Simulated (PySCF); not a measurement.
Gas-phase reaction: TiCl4.H2O → TiCl3OH + H + Cl

Computed with PySCF (xtb for GFN2) and rigid-rotor harmonic-oscillator thermochemistry at 1 bar. † marks an energy on the PBE0/def2-TZVP geometry and frequencies; other levels use their own. CCSD(T) freezes the core. 6-31G* has spherical d functions here. Open shells (unrestricted): H (multiplicity 2), Cl (multiplicity 2, electronic degeneracy 6); the rest are closed-shell singlets. GFN2 has no spin-polarisation term. Spin-orbit splitting is ignored; it lowers the true energy and changes the entropy of Cl. B3LYP is the form with VWN-RPA correlation. Adducts (TiCl4.H2O) have no counterpoise correction, and HF, PBE, BLYP, B3LYP and PBE0 lack dispersion. TiCl4.H2O, TiCl3OH: computed as isolated molecules; such fragments, hydroxides, amides, oligomers or adducts are transient or little studied in the gas. CCSD(T) isn't extrapolated to the basis-set limit. The harmonic model lacks anharmonicity and excited electronic states, which grow with temperature; levels with a mode under 35 cm⁻¹ are left out. Soft modes under 120 cm⁻¹ make the harmonic entropy rough for TiCl4.H2O, TiCl3OH. Warning, large T1 diagnostic: TiCl3OH, TiCl4.H2O (CCSD(T)/def2-SVP†). Warning, point group unlike the PBE0 one: TiCl3OH (GFN2-xTB, HF/6-31G*).

```
level               ΔE electronic, kJ  ΔH°(298 K), kJ  ΔS°(298 K), J/K  ΔG°(1800 K), kJ
------------------  -----------------  --------------  ---------------  ---------------
B3LYP/6-31G*                      462             432              237               -6
CCSD(T)/def2-SVP†                 469             439              242               -8
GFN2-xTB                          576             552              212              166
HF/6-31G*                         327             294              246             -160
PBE0/def2-QZVP†                   488             458              242               11
r2SCAN/def2-TZVP†                 499             469              242               22
ωB97M-V/def2-TZVP†                499             469              242               23
```
ΔH° is lowest at HF/6-31G* and highest at GFN2-xTB. No reference value is set beside these.
